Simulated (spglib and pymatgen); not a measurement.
NbCo$_{3}$: hexagonal, a = 5.1416 Å, b = 5.1416 Å, c = 4.1179 Å, α = 90.00°, β = 90.00°, γ = 120.00°.

Problem. Compute d for (-2 1 2) and (3 -1 -1) and their interplanar angle.

Solution. d(-2 1 2) = 1.607 Å, d(3 -1 -1) = 1.558 Å, angle between normals 149.7°; both lie in the zone [1 4 -1].

Problem. Compute d for (-2 0 3) and (3 -2 0) and their interplanar angle.

Solution. d(-2 0 3) = 1.168 Å, d(3 -2 0) = 1.683 Å, angle between normals 113.4°; both lie in the zone [694].

Problem. Give the spacings of the planes (3 -2 1) and (113) and the angle between them.

Solution. d(3 -2 1) = 1.558 Å, d(113) = 1.211 Å, angle between normals 61.5°; both lie in the zone [-7 -8 5].

Coordinates from mp-977426 of the Materials Project (computed, not measured). Worked out with spglib and pymatgen to 0.01 Å.
